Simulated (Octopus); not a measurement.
Input file (inp) for Octopus:

```
CalculationMode = gs
UnitsOutput = eV_Angstrom
PseudopotentialSet = hgh_lda
XCFunctional = gga_x_pbe_sol + gga_c_pbe_sol
Radius = 5*angstrom
Spacing = 0.22*angstrom
ExtraStates = 3
MaximumIter = 120
%Species
 "S" | species_pseudo | set | standard
%
%Coordinates
 "Pb" | 0.0000*angstrom | 0.0000*angstrom | 1.6932*angstrom
 "S" | 1.8404*angstrom | 0.0000*angstrom | 0.0000*angstrom
 "Pb" | 0.0000*angstrom | 0.0000*angstrom | -1.6932*angstrom
 "S" | -1.8404*angstrom | 0.0000*angstrom | 0.0000*angstrom
%
```

Standard output (machine lines, clocks, some sections and iterations left out):

```
Running octopus

Version                : 16.4
Configuration options  :  openmp mpi libxc_fxc libxc_kxc
Optional libraries     : libvdwxc metis scalapack

************************** Calculation Mode **************************
Input: [CalculationMode = gs]
**********************************************************************

Input: [SpinComponents = unpolarized]

******************************* Space ********************************
Octopus will run in 3 dimension(s).
Octopus will treat the system as periodic in 0 dimension(s).
**********************************************************************

Input: [AllElectronType = no]
Input: [PseudopotentialSet = hgh_lda]
Reading Coordinates from Coordinates block

****************************** Species *******************************
  Species 'Pb'
    type             : pseudopotential
    file             : 'Pb.hgh'
    file format      : HGH
    valence charge   : 4.0
    atomic number    :  82
    form on file     : kleinman-bylander
    lmax             : 2
    llocal           : -1
    projectors per l : 3
    total projectors : 9
    application form : kleinman-bylander
    orbitals         :  4
    bound orbitals   :  4

  Species 'S'
    type             : pseudopotential
    file             : 'S.psf'
    file format      : PSF
    valence charge   : 6.0
    atomic number    :  16
    form on file     : semilocal
    orbital origin   : calculated
    lmax             : 2
    llocal           : 0
    projectors per l : 1
    total projectors : 2
    application form : kleinman-bylander
    orbitals         : 16
    bound orbitals   :  4

**********************************************************************

Input: [CurvMethod = curv_affine]
Input: [DerivativesStencil = stencil_star]
Input: [SmearingFunction = semiconducting]
Input: [SymmetrizeDensity = no]

******************************* States *******************************
Total electronic charge  =       20.000
Number of states         =       13
States block-size        =        4
**********************************************************************

******************************** Grid ********************************
Simulation Box:
  Type = minimum
  Radius  [A] =   5.000
Main mesh:
  Spacing [A] = ( 0.220, 0.220, 0.220)    volume/point [A^3] =      0.01065
  # inner mesh =      91057
  # total mesh =     129705
  Grid Cutoff [eV] =   776.921749    Grid Cutoff [Ry] =    57.102700
**********************************************************************

Input: [StatesPack = yes]
Input: [StatesOrthogonalization = cholesky_serial]

**************************** Theory Level ****************************
Input: [TheoryLevel = kohn_sham]

Exchange-correlation:
  Exchange
    Perdew, Burke & Ernzerhof SOL (GGA)
    [1] J. P. Perdew, A. Ruzsinszky, G. I. Csonka, O. A. Vydrov, G. E. Scuseria, L. A. Constantin, X. Zhou, and K. Burke.,  Phys. Rev. Lett. 100, 136406 (2008)
  Correlation
    Perdew, Burke & Ernzerhof SOL (GGA)
    [1] J. P. Perdew, A. Ruzsinszky, G. I. Csonka, O. A. Vydrov, G. E. Scuseria, L. A. Constantin, X. Zhou, and K. Burke.,  Phys. Rev. Lett. 100, 136406 (2008)

**********************************************************************

****************************** Hartree *******************************
Input: [DressedOrbitals = no]
The chosen Poisson solver is 'interpolating scaling functions'
**********************************************************************

Input: [FilterPotentials = filter_TS]
Info: Pseudopotential for Pb
  Radii for localized parts:
    local part     =  1.2 A
    non-local part =  2.7 A
    orbitals       =  6.2 A

Info: Pseudopotential for S
  Radii for localized parts:
    local part     =  1.5 A
    non-local part =  1.2 A
    orbitals       =  4.6 A

Input: [RelativisticCorrection = non_relativistic]
Input: [DFTULevel = dft_u_none]
Input: [MagneticConstrain = 0]

Info: Generating external potential
Input: [InteractionTiming = timing_exact]
Info: Could not find 'restart/gs' directory for restart.
Info: No restart information will be read.

**************************** Eigensolver *****************************
Input: [Eigensolver = cg]
Input: [Preconditioner = pre_filter]
Input: [PreconditionerFilterFactor = 0.5000]
Input: [SubspaceDiagonalization = standard]
**********************************************************************

Input: [MixField = potential] (what to mix during SCF cycles)
Input: [MixingScheme = broyden]
Info: Mixing uses    4 steps and restarts after   20 steps.
Input: [LCAOStart = lcao_states]
Input: [LCAOScaleFactor = 1.000]
Input: [LCAOMaximumOrbitalRadius = 10.58 A]
Info: Double-precision storage for     3 extra orbitals will be allocated.
Info: Unnormalized total charge =     19.996569
Info: Renormalized total charge =     20.000000
Info: Setting up Hamiltonian.
Info: Performing initial LCAO calculation with     16 orbitals.
Info: Getting Hamiltonian matrix elements.

Eigenvalues [eV]
 #st  Spin   Eigenvalue      Occupation
   1   --   -19.450011       2.000000
   2   --   -18.463031       2.000000
   3   --   -13.464033       2.000000
   4   --   -12.731151       2.000000
   5   --    -9.345301       2.000000
   6   --    -8.505553       2.000000
   7   --    -8.342508       2.000000
   8   --    -8.051826       2.000000
   9   --    -7.920426       2.000000
  10   --    -6.966326       2.000000
  11   --    -3.582541       0.000000
  12   --    -3.302210       0.000000
  13   --    -1.962185       0.000000
Info: Ground-state restart information will be written to 'restart/gs'.
Info: SCF using real wavefunctions.
Info: Starting SCF iteration.

*********************** SCF CYCLE ITER #    1 ************************
 etot  = -8.36583779E+02 abs_ev   =  2.57E+00 rel_ev   =  1.12E-02
 ediff =        3.07E+01 abs_dens =  3.76E+00 rel_dens =  1.88E-01
Matrix vector products: 87
Converged eigenvectors: 0

#  State  Eigenvalue [eV]  Occupation    Error
      1      -19.554680    2.000000   ( 2.2E-02)
      2      -18.512514    2.000000   ( 1.4E-02)
      3      -13.604128    2.000000   ( 2.3E-02)
      4      -12.816836    2.000000   ( 2.2E-02)
      5       -9.574684    2.000000   ( 3.1E-02)
      6       -8.656216    2.000000   ( 2.3E-02)
      7       -8.451963    2.000000   ( 2.1E-02)
      8       -8.323199    2.000000   ( 3.8E-02)
      9       -7.982654    2.000000   ( 1.5E-02)
     10       -7.047737    2.000000   ( 2.0E-02)
     11       -3.766541    0.000000   ( 3.1E-02)
     12       -3.464502    0.000000   ( 3.0E-02)
     13       -2.464363    0.000000   ( 6.4E-02)

**********************************************************************

*********************** SCF CYCLE ITER #    2 ************************
 etot  = -7.78651305E+02 abs_ev   =  2.44E+01 rel_ev   =  1.19E-01
 ediff =        2.13E+00 abs_dens =  1.80E+00 rel_dens =  8.99E-02
Matrix vector products: 117
Converged eigenvectors: 0

#  State  Eigenvalue [eV]  Occupation    Error
      1      -18.021756    2.000000   ( 1.6E-02)
      2      -16.586366    2.000000   ( 1.1E-02)
      3      -13.381033    2.000000   ( 1.4E-02)
      4      -12.043684    2.000000   ( 1.6E-02)
      5       -8.263288    2.000000   ( 1.6E-02)
      6       -7.604160    2.000000   ( 1.5E-02)
      7       -7.352055    2.000000   ( 1.5E-02)
      8       -6.797809    2.000000   ( 1.2E-02)
      9       -6.296104    2.000000   ( 1.3E-02)
     10       -5.955255    2.000000   ( 1.7E-02)
     11       -3.818335    0.000000   ( 4.7E-03)
     12       -3.048910    0.000000   ( 9.5E-03)
     13       -2.181120    0.000000   ( 1.4E-02)

**********************************************************************

*********************** SCF CYCLE ITER #    3 ************************
 etot  = -7.56187071E+02 abs_ev   =  8.45E+00 rel_ev   =  4.31E-02
 ediff =        8.26E-01 abs_dens =  5.01E-01 rel_dens =  2.50E-02
Matrix vector products: 134
Converged eigenvectors: 0

#  State  Eigenvalue [eV]  Occupation    Error
      1      -17.483703    2.000000   ( 2.9E-03)
      2      -16.035383    2.000000   ( 2.2E-03)
      3      -13.076599    2.000000   ( 2.2E-03)
      4      -11.727410    2.000000   ( 2.8E-03)
      5       -7.816473    2.000000   ( 3.2E-03)
      6       -7.237762    2.000000   ( 3.8E-03)
      7       -6.945707    2.000000   ( 3.2E-03)
      8       -6.345029    2.000000   ( 3.4E-03)
      9       -5.835079    2.000000   ( 3.4E-03)
     10       -5.575231    2.000000   ( 4.1E-03)
     11       -3.643146    0.000000   ( 1.8E-03)
     12       -2.800707    0.000000   ( 3.0E-03)
     13       -1.915644    0.000000   ( 3.5E-03)

**********************************************************************

[...]

*********************** SCF CYCLE ITER #   14 ************************
 etot  = -7.55259980E+02 abs_ev   =  1.47E-04 rel_ev   =  7.58E-07
 ediff =        1.68E-05 abs_dens =  1.70E-05 rel_dens =  8.48E-07
Matrix vector products: 133
Converged eigenvectors: 0

#  State  Eigenvalue [eV]  Occupation    Error
      1      -17.357536    2.000000   ( 1.2E-06)
      2      -15.964900    2.000000   ( 3.4E-07)
      3      -12.847249    2.000000   ( 2.1E-07)
      4      -11.578542    2.000000   ( 1.3E-06)
      5       -7.669731    2.000000   ( 1.3E-07)
      6       -7.041904    2.000000   ( 8.6E-07)
      7       -6.849101    2.000000   ( 1.5E-07)
      8       -6.255089    2.000000   ( 4.3E-07)
      9       -5.767473    2.000000   ( 1.1E-07)
     10       -5.411915    2.000000   ( 1.7E-07)
     11       -3.490190    0.000000   ( 1.2E-07)
     12       -2.685440    0.000000   ( 1.6E-07)
     13       -1.706961    0.000000   ( 1.6E-07)

**********************************************************************

*********************** SCF CYCLE ITER #   15 ************************
 etot  = -7.55260283E+02 abs_ev   =  1.59E-04 rel_ev   =  8.20E-07
 ediff =        1.12E-05 abs_dens =  8.62E-06 rel_dens =  4.31E-07
Matrix vector products: 117
Converged eigenvectors: 0

#  State  Eigenvalue [eV]  Occupation    Error
      1      -17.357545    2.000000   ( 7.9E-07)
      2      -15.964911    2.000000   ( 2.7E-07)
      3      -12.847254    2.000000   ( 1.3E-07)
      4      -11.578548    2.000000   ( 2.7E-07)
      5       -7.669740    2.000000   ( 8.1E-08)
      6       -7.041910    2.000000   ( 6.4E-07)
      7       -6.849108    2.000000   ( 1.1E-07)
      8       -6.255098    2.000000   ( 2.5E-07)
      9       -5.767482    2.000000   ( 6.0E-08)
     10       -5.411925    2.000000   ( 7.6E-08)
     11       -3.490191    0.000000   ( 8.1E-08)
     12       -2.685444    0.000000   ( 8.3E-08)
     13       -1.706964    0.000000   ( 1.2E-07)

**********************************************************************

Info: SCF converged in   15 iterations

Info: Number of matrix-vector products:       1811

Octopus emitted 3 warnings.

** Warning:
**   The XCFunctional that you selected does not match the one used to generate the pseudopotentials.

** Warning:
**   Unable to read wavefunctions. Starting from scratch!

** Warning:
**   Some of the states are not fully converged!
```

Totals on a real-space grid carry a discretisation error, and compare only at equal spacing and potentials.
